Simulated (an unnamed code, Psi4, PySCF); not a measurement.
pentachlorodisilane (HCl5Si2), singlet, geometry from GFN2-xTB. Base run: MP2/STO-3G (PySCF).

The PySCF input:
```python
from pyscf import gto, scf, mp

mol = gto.Mole()
mol.atom = '''
    Cl    1.890461   -1.956794    0.615310
    Si    1.412863   -0.235831   -0.306890
    Cl    2.418631    1.271508    0.562936
    Si   -0.888800    0.141942   -0.211094
    Cl   -1.627867    0.255634    1.668279
    Cl   -1.348864    1.874072   -1.154437
    Cl   -1.874488   -1.347419   -1.166197
    H     1.879260   -0.334562   -1.688356
'''
mol.basis = 'sto-3g'
mol.charge = 0
mol.spin = 0
mol.verbose = 3
mol.build()

mf = scf.RHF(mol)
mf.kernel()

pt = mp.MP2(mf)
pt.kernel()
print('E(MP2) = %.10f' % pt.e_tot)
```

The same geometry, method and basis name were run in the unnamed code and Psi4 and PySCF, at each program's defaults and at the settings that a row names. The base is PySCF at its defaults. Differences at the defaults can come from grids, fitting, cores and function types together.

| code and settings | ΔE vs base (µEh) | basis functions | E (Eh) | SCF cycles |
|---|---|---|---|---|
| PySCF, defaults (exact integrals, spherical functions, all electrons correlated) | 0.0 | 64 | -2845.06320 | 8 |
| Psi4, defaults (density fitting with its default set, spherical functions, all electrons correlated) | -1660 | 64 | -2845.06486 | 9 |
| unnamed code, defaults (factorised integrals, spherical functions, frozen core) | 8146 | 64 | -2845.05505 | - |
| PySCF, frozen core | 8128 | 64 | -2845.05507 | 8 |
| Psi4, exact integrals, spherical functions, frozen core | 8128 | 64 | -2845.05507 | 9 |
| unnamed code, high accuracy, frozen core | 8128 | 64 | -2845.05507 | - |
